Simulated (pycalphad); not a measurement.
Phase fractions of Al-6.5Cu-3.68Mg (at.%)

Source of the numbers: pycalphad with the COST 507 light-alloy database (1999); pressure 1 atm. These are 1990s assessments: newer ones move some temperatures and phases. Phase fractions are per mole of atoms. Diffusion is slow at the low end, where real alloys seldom reach equilibrium.

```tsv
T (K)	LIQUID	FCC_A1	ALCU_THETA	SPHASE
880	1.000	-	-	-
840	0.531	0.469	-	-
800	0.326	0.674	-	-
760	-	0.843	0.106	0.052
720	-	0.815	0.107	0.078
680	-	0.799	0.104	0.097
640	-	0.788	0.101	0.111
600	-	0.781	0.097	0.122
560	-	0.776	0.094	0.130
520	-	0.773	0.091	0.136
480	-	0.771	0.089	0.141
440	-	0.770	0.087	0.143
400	-	0.769	0.086	0.145
360	-	0.768	0.085	0.146
```

Database names, with the compositions (at.%) that they take in these runs: ALCU_THETA: Al 67 Cu 32; SPHASE: Al 50 Cu 25 Mg 25. FCC_A1 is fcc.
